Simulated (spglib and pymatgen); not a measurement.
Total pair distribution g(r) of the ideal crystal, all pairs weighted alike, broadened by a Gaussian of σ = 0.08 Å:

```json
[
 {"r (Å)": "3.1", "g(r)": "0.00"},
 {"r (Å)": "3.2", "g(r)": "0.01"},
 {"r (Å)": "3.3", "g(r)": "0.22"},
 {"r (Å)": "3.4", "g(r)": "1.22"},
 {"r (Å)": "3.5", "g(r)": "3.23"},
 {"r (Å)": "3.6", "g(r)": "4.32"},
 {"r (Å)": "3.7", "g(r)": "2.60"},
 {"r (Å)": "3.8", "g(r)": "1.44"},
 {"r (Å)": "3.9", "g(r)": "1.40"},
 {"r (Å)": "4.0", "g(r)": "0.97"},
 {"r (Å)": "4.1", "g(r)": "1.03"},
 {"r (Å)": "4.2", "g(r)": "1.38"},
 {"r (Å)": "4.3", "g(r)": "1.67"},
 {"r (Å)": "4.4", "g(r)": "2.01"},
 {"r (Å)": "4.5", "g(r)": "1.58"},
 {"r (Å)": "4.6", "g(r)": "1.04"},
 {"r (Å)": "4.7", "g(r)": "0.81"},
 {"r (Å)": "4.8", "g(r)": "0.93"},
 {"r (Å)": "4.9", "g(r)": "0.60"},
 {"r (Å)": "5.0", "g(r)": "0.33"},
 {"r (Å)": "5.1", "g(r)": "0.83"},
 {"r (Å)": "5.2", "g(r)": "1.12"},
 {"r (Å)": "5.3", "g(r)": "0.88"},
 {"r (Å)": "5.4", "g(r)": "0.70"},
 {"r (Å)": "5.5", "g(r)": "0.66"},
 {"r (Å)": "5.6", "g(r)": "0.79"},
 {"r (Å)": "5.7", "g(r)": "0.86"},
 {"r (Å)": "5.8", "g(r)": "0.69"},
 {"r (Å)": "5.9", "g(r)": "0.40"},
 {"r (Å)": "6.0", "g(r)": "0.69"}
]
```

Problem. Pick the candidate that matches the pair distribution.
A. Rb2CeI5, Pnma (No. 62), a = 14.7831 Å, b = 10.1108 Å, c = 9.3425 Å, α = β = γ = 90.00°
B. BaCa2I6, P-31m (No. 162), a = b = 8.0378 Å, c = 7.6408 Å, α = β = 90.00°, γ = 120.00°
C. RbBa2I5, P2₁/c (No. 14), a = 10.5132 Å, b = 9.3610 Å, c = 14.9808 Å, α = γ = 90.00°, β = 90.05°
D. Rb2NdI5, Pnma (No. 62), a = 14.8034 Å, b = 10.0109 Å, c = 9.3556 Å, α = β = γ = 90.00°

Solution. C, RbBa2I5, P2₁/c (No. 14), a = 10.5132 Å, b = 9.3610 Å, c = 14.9808 Å, α = γ = 90.00°, β = 90.05°

Other candidates: Rb2CeI5, DFT-relaxed, Materials Project mp-1210060; BaCa2I6, DFT-relaxed, Materials Project mp-757074; Rb2NdI5, DFT-relaxed, Materials Project mp-1209575.

The structure is the DFT-relaxed one (GGA, GGA+U or r2SCAN) of Materials Project entry mp-1209423. (spglib and pymatgen; tolerance 0.01 Å.)
